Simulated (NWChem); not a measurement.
C2H4BFO2; SMILES C(B(CF)O)=O

```xyz
10

O     -0.7514    -2.2625     0.0000
C      0.3140    -1.6848     0.0000
B      0.3918    -0.0832     0.0000
O      1.5971     0.5039     0.0000
C     -0.9095     0.8086     0.0000
F     -0.5377     2.1485     0.0000
H      1.2714    -2.2761     0.0000
H      1.4986     1.4692     0.0000
H     -1.5410     0.6064    -0.8837
H     -1.5410     0.6064     0.8837
```
Atoms are numbered in this order, from 1.

All runs: NWChem. Medium grid unless said otherwise, to which SCAN and Minnesota functionals are sensitive. All runs use the structure optimised with PBE0/def2-SVP. B3LYP is NWChem's, with the RPA form of VWN correlation.

For level M06-2X/def2-TZVP:

| Property | Result |
|---|---|
| highest occupied level (eV) | -8.88 |
| orbital gap (eV) | 7.64 |

What are these values for level B3LYP/def2-TZVP?

The highest occupied level (eV) comes out as -7.08 and the orbital gap (eV) is 4.51.
